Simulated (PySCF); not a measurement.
Gas-phase reaction: 2 F + 2 Si2H5 → SiHF2 + 3 SiH3

Energies from PySCF (xtb for GFN2), thermal terms from the rigid-rotor harmonic-oscillator model, ideal gas at 1 bar. † marks an energy on the PBE0/def2-TZVP geometry and frequencies; other levels use their own. MP2 and CCSD(T) freeze the core. Open shells (unrestricted): F (multiplicity 2, electronic degeneracy 6), Si2H5 (multiplicity 2), SiHF2 (multiplicity 2), SiH3 (multiplicity 2). GFN2 has no spin-polarisation term. Spin-orbit splitting is ignored; it lowers the true energy and changes the entropy of F. B3LYP is the form with VWN-RPA correlation. Si2H5, SiHF2: computed as isolated molecules; such fragments, hydroxides, amides, oligomers or adducts are transient or little studied in the gas. MP2 isn't extrapolated to the basis-set limit; its ΔH°(298 K) is -597.1 kJ in def2-SVP and -661.0 kJ in def2-TZVPP. CCSD(T) isn't extrapolated to the basis-set limit; its ΔH°(298 K) is -533.5 kJ in def2-SVP and -590.5 kJ in def2-TZVPP. The harmonic model lacks anharmonicity and excited electronic states, which grow with temperature; levels with a mode under 35 cm⁻¹ are left out. Internal rotation in Si2H5 is treated as a harmonic vibration of one conformer, which makes the entropy rough.

ΔH° and ΔS° at 298 K: B3LYP/def2-TZVP† -618 kJ, 18 J/K; CCSD(T)/def2-TZVPP† -591 kJ, 18 J/K; GFN2-xTB -570 kJ, 20 J/K; HF/def2-TZVP† -466 kJ, 18 J/K; MP2/def2-SVP† -597 kJ, 18 J/K.

Question: With the heat capacities included, give log10 K (1 bar) at 500, 800, 1200, 1600, 2000 K from B3LYP/def2-TZVP†, CCSD(T)/def2-TZVPP†, GFN2-xTB, HF/def2-TZVP†, MP2/def2-SVP†.

Answer: 
| T (K) | B3LYP/def2-TZVP† | CCSD(T)/def2-TZVPP† | GFN2-xTB | HF/def2-TZVP† | MP2/def2-SVP† |
|---|---|---|---|---|---|
| 500 | 65.4 | 62.5 | 60.5 | 49.5 | 63.2 |
| 800 | 40.8 | 39.0 | 37.9 | 30.9 | 39.5 |
| 1200 | 27.0 | 25.8 | 25.1 | 20.4 | 26.1 |
| 1600 | 20.0 | 19.1 | 18.6 | 15.0 | 19.3 |
| 2000 | 15.7 | 15.0 | 14.6 | 11.7 | 15.1 |
